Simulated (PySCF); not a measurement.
HfOCl2, SMILES [O]=[Hf]([Cl])[Cl], multiplicity 1. Atoms are numbered in the order given.

```xyz
4

Hf    -0.1722     0.2412     0.0000
O      0.6691     1.7833     0.0000
Cl     0.2072    -0.9305    -2.0375
Cl     0.2072    -0.9305     2.0375
```

Geometry optimised at B3LYP-D3(BJ)/def2-SVP. The spin state was assumed, not searched. The def2 effective core potentials stand for the cores of Hf; spin–orbit coupling is left out.

Computed with TDDFT-M06-2X/def2-SVPD (PySCF).

Vertical excitations. Gas-phase values at a fixed geometry. State labels are in the subgroup Cs.

Task: Estimate the UV-visible absorptions. (Estimate from the structure and the level; the computed values follow.)

Result: 
| state | symmetry | energy (eV) | λ (nm) | f | main pairs |
|---|---|---|---|---|---|
| S1 | A" | 4.00 | 310 | 0.000 | HOMO→LUMO 88 % |
| S2 | A' | 4.17 | 297 | 0.001 | HOMO−1→LUMO 84 % |
| S3 | A' | 4.41 | 281 | 0.010 | HOMO−3→LUMO 71 %, HOMO−4→LUMO 21 % |
| S4 | A" | 4.99 | 248 | 0.010 | HOMO−2→LUMO 93 % |
| S5 | A' | 5.27 | 235 | 0.023 | HOMO−4→LUMO 65 %, HOMO−3→LUMO 22 % |
| S6 | A" | 5.31 | 234 | 0.007 | HOMO−5→LUMO 88 % |
| S7 | A' | 5.41 | 229 | 0.008 | HOMO→LUMO+1 92 % |
| S8 | A' | 5.48 | 226 | 0.001 | HOMO−6→LUMO 79 % |
| S9 | A" | 5.50 | 225 | 0.002 | HOMO−1→LUMO+1 85 % |
| S10 | A" | 5.80 | 214 | 0.001 | HOMO−3→LUMO+1 56 %, HOMO−7→LUMO 20 %, HOMO−4→LUMO+1 18 % |
| T1 | A" | 3.94 | 315 | 0 | HOMO→LUMO 87 % |
| T2 | A' | 4.03 | 308 | 0 | HOMO−1→LUMO 72 %, HOMO−3→LUMO 11 % |
| T3 | A' | 4.19 | 296 | 0 | HOMO−3→LUMO 62 %, HOMO−4→LUMO 20 %, HOMO−1→LUMO 10 % |
| T4 | A" | 4.97 | 250 | 0 | HOMO−2→LUMO 91 % |
Triplets are in the Tamm–Dancoff approximation, which puts them higher than full response would, so one can lie above its singlet here.
